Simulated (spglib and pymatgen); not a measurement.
## Lu(AlCu)6: one structure

Lu(AlCu)₆: orthorhombic, a = 4.9788 Å, b = 8.4943 Å, c = 8.6276 Å, α = 90.00°, β = 90.00°, γ = 90.00°.

### Question
Give the spacings of the planes (3 3 -1) and (-1 -1 2) and the angle between them.

### Answer
d(3 3 -1) = 1.412 Å, d(-1 -1 2) = 3.044 Å, angle between normals 144.5°; both lie in the zone [1 -1 0].

### Question
Give the spacings of the planes (212) and (1 -2 3) and the angle between them.

### Answer
d(212) = 2.090 Å, d(1 -2 3) = 2.148 Å, angle between normals 53.2°; both lie in the zone [7 -4 -5].

### Question
Compute d for (-1 1 1) and (332) and their interplanar angle.

### Answer
d(-1 1 1) = 3.845 Å, d(332) = 1.359 Å, angle between normals 105.9°; both lie in the zone [-1 5 -6].

Structure: Materials Project mp-1222454, relaxed with DFT. Worked out with spglib and pymatgen to 0.01 Å.
